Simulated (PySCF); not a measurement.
Gas-phase reaction: 2 CHCl + 2 HCl ⇌ 2 CHCl2 + H2

Computed with PySCF (xtb for GFN2) and rigid-rotor harmonic-oscillator thermochemistry at 1 bar. † marks an energy on the PBE0/def2-TZVP geometry and frequencies; other levels use their own. MP2 and CCSD(T) freeze the core. 6-31G* has spherical d functions here. Open shells (unrestricted): CHCl2 (multiplicity 2); the rest are closed-shell singlets. GFN2 has no spin-polarisation term. CHCl2: computed as isolated molecules; such fragments, hydroxides, amides, oligomers or adducts are transient or little studied in the gas. MP2 isn't extrapolated to the basis-set limit; its ΔH°(298 K) is -320.2 kJ in def2-SVP and -305.8 kJ in def2-TZVPP. CCSD(T) isn't extrapolated to the basis-set limit; its ΔH°(298 K) is -274.5 kJ in def2-SVP and -262.6 kJ in def2-TZVPP. The harmonic model lacks anharmonicity and excited electronic states, which grow with temperature; levels with a mode under 35 cm⁻¹ are left out. Warning, large T1 diagnostic: CHCl (CCSD(T)/def2-TZVPP†).

| level | ΔE electronic, kJ | ΔH°(298 K), kJ | ΔS°(298 K), J/K | ΔG°(600 K), kJ |
|---|---|---|---|---|
| CCSD(T)/def2-TZVPP† | -271 | -263 | -149 | -174 |
| GFN2-xTB | -276 | -268 | -147 | -181 |
| HF/6-31G* | -336 | -327 | -154 | -235 |
| HF/def2-TZVP† | -295 | -286 | -149 | -198 |
| M06-2X/def2-TZVP† | -314 | -305 | -149 | -217 |
| MP2/def2-TZVPP† | -314 | -306 | -149 | -217 |
| PBE/def2-TZVP† | -339 | -330 | -149 | -242 |
| PBE0/def2-TZVP | -348 | -340 | -149 | -251 |
| r2SCAN/def2-TZVP† | -364 | -356 | -149 | -267 |
| ωB97M-V/def2-TZVP† | -294 | -285 | -149 | -196 |
ΔH° is lowest at r2SCAN/def2-TZVP† and highest at CCSD(T)/def2-TZVPP†. No reference value is set beside these.
